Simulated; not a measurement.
# Unnamed-code run on CuZn (P4mm, 2 atoms in the cell): self-consistent single point

Method of the run: PBE, PAW files (plane waves; the unnamed code).

The input file:

Input for the unnamed code:
```yaml
# CuZn
crystal:
  lattice:
    - [2.941150, 0.000000, 0.000000]
    - [0.000000, 2.941150, 0.000000]
    - [0.000000, 0.000000, 2.941150]
  atoms:
    - { symbol: Zn, position: [0.500000, 0.500000, 0.517000] }
    - { symbol: Cu, position: [0.000000, 0.000000, 0.000000] }
basis:
  ecutwfc: 420.0
kpoints:
  mp_grid: { grid: [11, 11, 11] }
hamiltonian:
  xc: pbe
  pseudopotentials: { paw: { folder: ./paw }, kind: paw }
scf:
  occupations: { method: gaussian, width: 0.1 }
output:
  forces: true
  eigenvalues: true
  stress: true
```

The program printed (abridged):

```
WARN dft: RAYON_NUM_THREADS=1 ignored (pool sized by the plan → 1); use --threads N
Pseudopotentials: kind: paw
Pseudopotential: Zn, paw, valence charge 12
Pseudopotential: Cu, paw, valence charge 19
Crystal: 2 atoms, lattice volume = 25.442 Å³
Basis set: ecut = 420 eV, 485 PW (Γ), exchange–correlation on 40×40×40 points (8 copies of the dense FFT grid, shifted against one another)
Bands: 20, of which v1, the nominal top of the filled ones, is band 16 counted from 1 (15 counted from 0)
Symmetry: 8 space group operations
Space group: P4mm (ITA 99), of the structure as read, at distance tolerance 2.9e-5 Å
k-points: 126 of 1331 (time reversal used)
Initial density: superposition of atomic densities (chi_scale 0.1, normalization cell, long waves kept (reshape's long-wave potential 0.00 eV rms))
Initial wavefunctions: pseudopotential atomic-orbital guess
Eigensolver: davidson
Functional: x = pbe(κ = 0.804, μ = 0.2195149727645171), c = pbe(β = 0.06672455060314922)
SCF iter   1: F=—  HF=-9946.285522 eV  |F-HF|=—  |Δ(HF+E_count)|=         —  Δρ=2.87e-1  dr2=1.39e1  ethr=3.10e-3  ⟨swp⟩=5.1  Hψ=12177  notcnv=0
all-band conjugate gradients solve this SCF's bands
preconditioner: auto → none
SCF iter   2: F=—  HF=-9945.025234 eV  |F-HF|=—  |Δ(HF+E_count)|=    1.26e0  Δρ=1.52e-1  dr2=4.36e0  ethr=3.10e-3  ⟨swp⟩=2.0  Hψ=4706  notcnv=0  defer=44
SCF iter   3: F=—  HF=-9944.474583 eV  |F-HF|=—  |Δ(HF+E_count)|=   5.51e-1  Δρ=5.28e-2  dr2=4.79e-1  ethr=3.10e-3  ⟨swp⟩=2.0  Hψ=3753  notcnv=0  defer=44
SCF iter   4: F=—  HF=-9944.394397 eV  |F-HF|=—  |Δ(HF+E_count)|=   8.02e-2  Δρ=1.14e-2  dr2=2.60e-2  ethr=1.55e-3  ⟨swp⟩=2.1  Hψ=4120  notcnv=0  defer=53
SCF iter   5: F=—  HF=-9944.389949 eV  |F-HF|=—  |Δ(HF+E_count)|=   4.45e-3  Δρ=3.98e-3  dr2=2.66e-3  ethr=8.39e-5  ⟨swp⟩=2.0  Hψ=4308  notcnv=0  defer=53
SCF iter   6: F=—  HF=-9944.390256 eV  |F-HF|=—  |Δ(HF+E_count)|=   3.07e-4  Δρ=2.56e-3  dr2=1.17e-3  ethr=8.57e-6  ⟨swp⟩=2.4  Hψ=4874  notcnv=0  defer=53
SCF iter   7: F=—  HF=-9944.390081 eV  |F-HF|=—  |Δ(HF+E_count)|=   1.74e-4  Δρ=8.74e-4  dr2=1.38e-4  ethr=3.76e-6  ⟨swp⟩=1.1  Hψ=2478  notcnv=0  defer=53
SCF iter   8: F=—  HF=-9944.390059 eV  |F-HF|=—  |Δ(HF+E_count)|=   2.23e-5  Δρ=5.44e-5  dr2=5.48e-7  ethr=4.45e-7  ⟨swp⟩=2.0  Hψ=2809  notcnv=0  defer=53
SCF iter   9: F=—  HF=-9944.390057 eV  |F-HF|=—  |Δ(HF+E_count)|=   1.89e-6  Δρ=7.34e-6  dr2=9.31e-9  ethr=3.23e-10  ⟨swp⟩=7.6  Hψ=11356  notcnv=0
SCF iter  10: F=-9944.390057 eV  HF=-9944.390057 eV  |F-HF|=4.82e-10  |Δ(HF+E_count)|=  9.13e-10  Δρ=1.96e-6  dr2=7.60e-10  ethr=3.00e-11  ⟨swp⟩=2.0  Hψ=6976  notcnv=0
SCF 1 converged in 10 iterations: F = -9944.390057 eV  dr2 = 7.60e-10
SCF converged after 10 iterations
Free energy (F): -9944.390057 eV
Harris-Foulkes:  -9944.390057 eV  (|F-HF|=4.82e-10)
Internal energy: -9944.387478 eV  (E = F + TS)
E sigma→0 (E₀):  -9944.388767 eV
Entropy (-TS):   -0.002579 eV (-1.290 meV/atom)
Fermi energy:    14.277030 eV
--- Per-component energies (eV) ---
  E_band       = -322.914663
  E_kinetic    = 409.870560
  E_local      = -6460.045145  (includes V_loc(G=0)·N_el)
  E_nonlocal   = 1706.911653
  E_hartree    = 2660.003244
  E_xc         = -148.194581
  E_vxc        = -141.187807  (∫ρ·V_xc dr)
  E_paw        = -3710.905783  (= ΣΔE_a)
  E_vpaw       = -1158.469343  (= ΣTr[D̂ρ^β])
  E_aug_tail   = 0.000864  (compensation charges beyond the density's cutoff)
  E_ewald      = -4402.028289
  E_smearing   = -0.002579  (= −TS)
  E_closure    = 0.000000  (closes the sum)
  Σ components = -9944.390057   (vs F -9944.390057, Δ=0.00e0)
--- Forces (eV/Å), atoms counted from 1 ---
  atom   1  Zn     0.00000000     0.00000000    -0.24633797
  atom   2  Cu    -0.00000000     0.00000000     0.24635455
  max |Σ_I F_I| component: 1.66e-5 eV/Å
--- Stress (GPa, compression-positive) ---
        2.768014       0.000000       0.000000
        0.000000       2.768014       0.000000
        0.000000       0.000000       2.634215
  P = ⅓ Tr σ = 2.7234 GPa (27.234 kbar)
  The stress holds the Pulay correction. Without it, at fixed plane waves, as pw.x and ABINIT print it: P = 2.5725 GPa
--- Band table (eV; the first three rows and the last of 126) ---
  k-point 0: bands = ["-98.6451", "-56.0147", "-56.0147", "-56.0139", "3.9581", "6.5179", "6.5201", "7.2227", "7.2247", "7.2247", "10.7890", "10.7925", "11.6501", "11.6501", "11.6510", "20.5570", "20.5570", "20.5715", "25.6046", "25.6146"]
  k-point 1: bands = ["-98.6450", "-56.0147", "-56.0146", "-56.0146", "4.1083", "6.5355", "6.5524", "7.2115", "7.2115", "7.2295", "10.7831", "10.8026", "11.5991", "11.5991", "11.6449", "19.2522", "20.7863", "20.7863", "25.6927", "26.1690"]
  k-point 2: bands = ["-98.6449", "-56.0168", "-56.0144", "-56.0144", "4.5501", "6.5833", "6.6454", "7.1761", "7.1761", "7.2476", "10.7574", "10.8239", "11.4686", "11.4686", "11.6282", "16.9745", "21.4487", "21.4487", "25.9302", "26.4735"]
  k-point 125: bands = ["-98.6435", "-56.0229", "-56.0229", "-56.0221", "6.6295", "6.6488", "6.6496", "7.5010", "7.5010", "10.0058", "10.1070", "10.1085", "11.8779", "11.8787", "16.6533", "18.0069", "18.0156", "18.2952", "19.7562", "19.7747"]
```

The run converged in 10 iterations.

The starting cell has typed, rounded lattice constants, without a prior relaxation at this level. Its lattice was rescaled by up to half a per cent. One atom was moved a little off its site on purpose. Spin polarisation is off. The unnamed code's pressure includes its estimate of the finite-basis (Pulay) stress.
